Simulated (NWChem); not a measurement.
Molecule: CH3F3Hf; SMILES [F][Hf]([CH3])([F])[F]

All runs: NWChem. Medium grid unless said otherwise, to which SCAN and Minnesota functionals are sensitive. Coordinates come from a PBE0/def2-SVP optimisation. Not confirmed as a minimum by frequencies. def2 effective core potentials on Hf; no spin-orbit coupling. Hybrids' shares of exact exchange are those that their runs print; pure functionals count as 0. The functionals differ in more than this share.

| row | share of exact exchange | highest occupied level (eV) |
|---|---|---|
| PBE/def2-SVP | 0.00 | -7.14 |
| MN15-L/def2-SVP | 0.00 | -7.63 |
| B3LYP/def2-SVP | 0.20 | -8.27 |
| B97-2/def2-SVP | 0.21 | -8.29 |
| M05-2X/def2-SVP | 0.56 | withheld |
| Hartree-Fock/def2-SVP | 1.00 | -11.79 |

Question: Fit a straight line of the last column on the one before it, predict the withheld value, and compare with the run.

Answer: 
1. Means of the 5 shown rows: x = 0.282, y = -8.624. Slope Σ(x − x̄)(y − ȳ)/Σ(x − x̄)² = -3.025/0.6865 = -4.407; intercept -7.381.
2. The shown rows scatter about the line by 0.155 (root mean square); the largest residual is -0.25, at MN15-L/def2-SVP.
3. At x = 0.56 (M05-2X/def2-SVP; inside the shown range) the line gives -9.85.
4. The run gives -9.89, -0.04 from the line, 0.3 times the scatter.
